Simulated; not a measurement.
Defect: interstitial Na in amorphous Si27O24N20 (a melt-quenched model of 71 atoms), charge state +1. The step: one Na atom jumps by itself; the atom moves 2.66 Å along (-0.17, 0.11, 0.18) of the unit cell; the moving atom starts with neighbours O at 2.32, O at 2.57, O at 2.66, O at 2.93, O at 3.01 Å and ends with N at 3.12; 2 O at 2.41, O at 2.46; Si at 2.96, Si at 3.09 Å. DFT values are from the program (plane-wave PAW, 420 eV unless said) in a cell of 71 host sites, spin-restricted, static, with no finite-size correction. The charge state is imposed; whether it is stable for some Fermi level was not computed. Sites that were not tried may lie lower. For the PBE band: the saddle point's order was not checked.

```csv
Level,Forward barrier (eV),Cost of the band or of the saddle's single point
"CHGNet universal potential (has no charge state), its own band",0.14,-
"PBE, the Γ point alone, band relaxed",0.22,very roughly 12 core-minutes
"PBE, a 2×2×2 k-point mesh shifted by half a step, same geometries",0.22,about 2.2 core-minutes (a rough figure)
"r2SCAN at 500 eV, the Γ point alone, same geometries",[?],very roughly 70 core-seconds
```

Problem. Complete the blanks.

Solution. 
- r2SCAN at 500 eV, the Γ point alone, same geometries, Forward barrier (eV): 0.20

The program is a quantum-chemistry and plane-wave code.
